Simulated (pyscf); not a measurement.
PySCF, gas phase, ωB97X-D3(BJ)/def2-SVP geometries.

Task: Estimate the classical barrier height and the reaction energy of disiloxane (H₃Si–O–SiH₃) + H₂S -> H₃Si–SH + silanol (HO–SiH₃) at PBE0-D3(BJ)/def2-TZVP. The step runs on the singlet surface, breaks O–Si, H–S and forms S–Si, H–O; take the separated reactants as zero.

Result: ΔE‡ = 28.4 kcal/mol, ΔE = +9.6 kcal/mol. ωB97M-D3(BJ)/def2-TZVP gives 33.0 kcal/mol and +12.0 kcal/mol. Zero-point energy shifts the barrier by +1.8 kcal/mol. It is a four-centre exchange, with an imaginary mode of 281i cm⁻¹. On the product side the descent ends in a complex (not fully relaxed), 5.0 kcal/mol under the separated species and 25.7 kcal/mol under the saddle at ωB97X-D3(BJ)/def2-TZVP. One saddle was located; it need not be the lowest between these sides.
